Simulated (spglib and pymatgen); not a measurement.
```yaml
crystal:
  lattice:
    - [6.60907, 0.00000, 0.00000]
    - [0.00000, 4.34964, 0.00000]
    - [0.00000, 0.00000, 10.04414]
  atoms:
    - { symbol: Y, position: [0.27583, 0.25000, 0.65922] }
    - { symbol: Y, position: [0.72417, 0.75000, 0.34078] }
    - { symbol: Y, position: [0.22417, 0.75000, 0.15922] }
    - { symbol: Y, position: [0.77583, 0.25000, 0.84078] }
    - { symbol: Zn, position: [0.53903, 0.25000, 0.10926] }
    - { symbol: Zn, position: [0.46097, 0.75000, 0.89074] }
    - { symbol: Zn, position: [0.96097, 0.75000, 0.60926] }
    - { symbol: Zn, position: [0.03903, 0.25000, 0.39074] }
    - { symbol: Zn, position: [0.27292, 0.75000, 0.45448] }
    - { symbol: Zn, position: [0.72708, 0.25000, 0.54552] }
    - { symbol: Zn, position: [0.22708, 0.25000, 0.95448] }
    - { symbol: Zn, position: [0.77292, 0.75000, 0.04552] }
    - { symbol: Zn, position: [0.58067, 0.75000, 0.64393] }
    - { symbol: Zn, position: [0.41933, 0.25000, 0.35607] }
    - { symbol: Zn, position: [0.91933, 0.25000, 0.14393] }
    - { symbol: Zn, position: [0.08067, 0.75000, 0.85607] }
```

Q: Compute the reciprocal basis b1, b2, b3 (a_i·b_j = 2π δ_ij).

A: rows in 1/Å:
```
0.9507  0.0000  0.0000
0.0000  1.4445  0.0000
0.0000  0.0000  0.6256
```

Zone volume 0.8591 Å⁻³.

Q: How many irreducible k-points remain of a Γ-centred 4×5×3 mesh, with time reversal?

A: 18 of 60.

The structure is the DFT-relaxed one (GGA, GGA+U or r2SCAN) of Materials Project entry mp-30884. Worked out with spglib and pymatgen to 0.01 Å.
